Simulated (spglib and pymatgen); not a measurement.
An unreduced description of a crystal follows.

```cif
data_B16Ni4Sm4
_chemical_formula_sum 'B16 Ni4 Sm4'
_space_group_name_H-M_alt 'P 1'
_space_group_IT_number 1
_cell_length_a 6.87682
_cell_length_b 6.87682
_cell_length_c 12.76120
_cell_angle_alpha 57.392
_cell_angle_beta 63.339
_cell_angle_gamma 112.899
loop_
_space_group_symop_operation_xyz
  'x, y, z'
loop_
_atom_site_label
_atom_site_type_symbol
_atom_site_fract_x
_atom_site_fract_y
_atom_site_fract_z
_atom_site_occupancy
B1 B 0.00763 0.43861 0.62008 1
B2 B 0.08261 0.67795 0.84864 1
B3 B 0.55051 0.14585 0.84864 1
B4 B 0.38995 0.12640 0.01107 1
B5 B 0.61471 0.74215 0.31654 1
B6 B 0.38995 0.29070 0.84677 1
B7 B 0.61477 0.35122 0.01107 1
B8 B 0.16819 0.29376 0.62195 1
B9 B 0.47553 0.37441 0.15218 1
B10 B 0.08261 0.21005 0.31654 1
B11 B 0.94337 0.23324 0.45765 1
B12 B 0.16819 0.45806 0.45765 1
B13 B 0.94337 0.84412 0.84677 1
B14 B 0.47553 0.90651 0.62008 1
B15 B 0.61477 0.74034 0.62195 1
B16 B 0.94343 0.84231 0.15218 1
Ni1 Ni 0.55222 0.83853 0.46121 1
Ni2 Ni 0.00592 0.74593 0.00751 1
Ni3 Ni 0.00592 0.51908 0.23436 1
Ni4 Ni 0.55222 0.06538 0.23436 1
Sm1 Sm 0.77907 0.04223 0.98436 1
Sm2 Sm 0.18899 0.99719 0.52940 1
Sm3 Sm 0.77907 0.54223 0.48436 1
Sm4 Sm 0.36915 0.58727 0.93932 1
```

What is the symmetry of this crystal? Give space group, standard cell and sites.

Tetragonal, point group 4/mmm, Pearson symbol tI48; the primitive cell holds 24 atoms. Sites, in one of the equivalent choices of origin:

Space group I4/mmm (No. 139); a = b = 7.6012 Å, c = 8.5793 Å, α = β = γ = 90.00°

```tsv
atom	site	symmetry	x	y	z
Sm	4d	-4m2	0.0000	0.5000	0.2500
Sm	4e	4mm	0.0000	0.0000	0.2050
Ni	8j	m2m.	0.0000	0.2268	0.5000
B	16m	..m	0.2661	0.2661	0.1518
B	16l	m..	0.1124	0.2767	0.0000
```

Structure: Materials Project mp-979948, relaxed with DFT. By spglib and pymatgen, symprec 0.01 Å.
